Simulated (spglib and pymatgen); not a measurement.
An unreduced description of a crystal follows.

```yaml
crystal:
  lattice:
    - [-9.27554, 0.00000, 3.21756]
    - [0.00000, 0.00000, 3.21756]
    - [-4.63777, 8.03285, 3.21756]
  atoms:
    - { symbol: P, position: [0.45960, 0.24962, 0.90933] }
    - { symbol: P, position: [0.09288, 0.37165, 0.15402] }
    - { symbol: P, position: [0.21491, 0.61634, 0.78730] }
    - { symbol: P, position: [0.36394, 0.42251, 0.33210] }
    - { symbol: P, position: [0.92246, 0.57920, 0.61688] }
    - { symbol: P, position: [0.76577, 0.29442, 0.05836] }
    - { symbol: P, position: [0.63768, 0.02068, 0.46019] }
    - { symbol: V, position: [0.17518, 0.31376, 0.62961] }
    - { symbol: V, position: [0.12349, 0.07551, 0.41955] }
    - { symbol: V, position: [0.91877, 0.88187, 0.81791] }
    - { symbol: V, position: [0.05276, 0.07626, 0.98953] }
    - { symbol: V, position: [0.41952, 0.95185, 0.74718] }
    - { symbol: V, position: [0.78959, 0.58984, 0.23912] }
    - { symbol: V, position: [0.93519, 0.83192, 0.35144] }
    - { symbol: V, position: [0.54470, 0.94633, 0.12752] }
    - { symbol: V, position: [0.43310, 0.70144, 0.48401] }
    - { symbol: V, position: [0.65702, 0.59193, 0.86960] }
    - { symbol: V, position: [0.72513, 0.28023, 0.61319] }
    - { symbol: V, position: [0.29511, 0.70950, 0.11394] }
```

Q: What is the symmetry of this crystal? Give space group, standard cell and sites.

A: Hexagonal, point group -6, Pearson symbol hP19; the primitive cell holds 19 atoms. Sites, in one of the equivalent choices of origin:

Space group P-6 (No. 174); a = b = 9.2755 Å, c = 3.2176 Å, α = β = 90.00°, γ = 120.00°

```json
[
 {"atom": "V", "site": "3j", "symmetry": "m..", "x": "0.4656", "y": "0.1360", "z": "0.0000"},
 {"atom": "V", "site": "3j", "symmetry": "m..", "x": "0.1560", "y": "0.2005", "z": "0.0000"},
 {"atom": "V", "site": "3k", "symmetry": "m..", "x": "0.6539", "y": "0.0679", "z": "0.5000"},
 {"atom": "V", "site": "3k", "symmetry": "m..", "x": "0.1696", "y": "0.4636", "z": "0.5000"},
 {"atom": "P", "site": "3k", "symmetry": "m..", "x": "0.2252", "y": "0.0485", "z": "0.5000"},
 {"atom": "P", "site": "3j", "symmetry": "m..", "x": "0.1295", "y": "0.6258", "z": "0.0000"},
 {"atom": "P", "site": "1f", "symmetry": "-6..", "x": "0.6667", "y": "0.3333", "z": "0.5000"}
]
```

Structure: Materials Project mp-684675, relaxed with DFT. By spglib and pymatgen, symprec 0.01 Å.
